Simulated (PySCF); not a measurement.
Se(SMe)(OSiH3), SMILES CS[Se]O[SiH3], PBE0/def2-SVP optimised geometry.

```
11

Se    -1.78    -1.00     0.00
S     -2.34     1.09     0.00
C     -2.49     1.54     1.76
H     -3.13     0.83     2.29
H     -2.96     2.53     1.77
H     -1.50     1.60     2.23
O      0.04    -1.00     0.00
Si     0.92    -0.79     1.41
H      0.82     0.61     1.91
H      2.34    -1.09     1.06
H      0.45    -1.72     2.48
```

Density from PBE0/def2-TZVP (PySCF) at that geometry.

Minimum of the electron density along straight lines between bonded atoms, close to the bond critical point (lines longer than 1.1 times the sum of covalent radii, or with two minima, are not listed):

| bond | length / Å | ρ at the minimum / e bohr⁻³ | ∇²ρ there / e bohr⁻⁵ | position (fraction from the first atom) |
|---|---|---|---|---|
| Se1–S2 | 2.160 | 0.133 | -0.08 | 0.49 |
| S2–C3 | 1.819 | 0.181 | -0.30 | 0.53 |
| C3–H4 | 1.098 | 0.276 | -0.94 | 0.65 |
| C3–H5 | 1.101 | 0.272 | -0.92 | 0.65 |
| C3–H6 | 1.098 | 0.276 | -0.95 | 0.65 |
| Se1–O7 | 1.819 | 0.153 | 0.18 | 0.47 |
| O7–Si8 | 1.680 | 0.129 | 0.72 | 0.59 |
| Si8–H9 | 1.496 | 0.120 | 0.14 | 0.49 |
| Si8–H10 | 1.489 | 0.122 | 0.14 | 0.49 |
| Si8–H11 | 1.495 | 0.121 | 0.13 | 0.49 |
